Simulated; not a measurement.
Species: C₂H₂, charge 0, singlet. A triplet may lie lower; no result for it is given here. C2H2 (SMILES [C]=C).
B3LYP-D3(BJ)/def2-TZVP minimum from the program:
```xyz
4

C     -0.4393     0.0812     0.1600
C      0.7558    -0.1397    -0.2753
H     -0.6164     0.8301     0.9282
H     -1.2827    -0.4790    -0.2365
```
Charge 0, spin multiplicity 1.

Hartree-Fock and CCSD correlation energies in hartree. UHF or UKS for unpaired electrons; spin-orbit terms are left out. Cores are frozen in correlated methods. No relativity. The restricted determinant of C2H2 ([C]=C, singlet) is unstable towards broken spin symmetry in at least one set run.

```csv
basis,X,E(HF),"E(corr, CCSD)"
cc-pVTZ,3,-76.79393,-0.30869
cc-pVQZ,4,-76.79885,-0.32345
cc-pV5Z,5,-76.80002,withheld
```

Fit E(corr) = E∞ + A/X³ to X = 3 and 4, predict X = 5, and compare with the run.

A = (-0.30869 - (-0.32345))/(1/27 - 1/64) = 0.6893; E∞ = -0.32345 - A/64 = -0.33422; at X = 5, E∞ + A/125 = -0.32871. The run gave -0.32815, 0.56 mEh above the prediction. The same form on X = 4 and 5 gives E∞ = -0.33308, 1.14 mEh above the first estimate.
